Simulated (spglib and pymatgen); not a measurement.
**K₂GeAs₂ in Ibam**

```cif
data_As8Ge4K8
_chemical_formula_sum 'K8 Ge4 As8'
_space_group_name_H-M_alt 'Ibam'
_space_group_IT_number 72
_space_group_name_Hall '-I 2 2c'
_cell_length_a 7.02889
_cell_length_b 13.41323
_cell_length_c 6.57251
_cell_angle_alpha 90.000
_cell_angle_beta 90.000
_cell_angle_gamma 90.000
loop_
_atom_site_label
_atom_site_type_symbol
_atom_site_symmetry_multiplicity
_atom_site_Wyckoff_symbol
_atom_site_fract_x
_atom_site_fract_y
_atom_site_fract_z
_atom_site_occupancy
K1 K 8 j 0.33375 0.35776 0.00000 1
Ge1 Ge 4 b 0.00000 0.50000 0.25000 1
As1 As 8 j 0.32804 0.10283 0.00000 1
```

Problem. How many optical modes are there at Γ, of which symmetry, and which show in IR and Raman spectra?

Solution. Point group mmm, 10 atoms in the primitive cell, 30 modes. Γ = 4Ag + 5B1g + 3B2g + 3B3g + 2Au + 3B1u + 5B2u + 5B3u. Acoustic: B1u + B2u + B3u. IR active: 2B1u + 4B2u + 4B3u. Raman active: 4Ag + 5B1g + 3B2g + 3B3g. Silent: 2Au. (Labels as in phonopy's character tables, standard setting.)

Structure: Materials Project mp-8930, relaxed with DFT. Worked out with spglib and pymatgen to 0.01 Å.
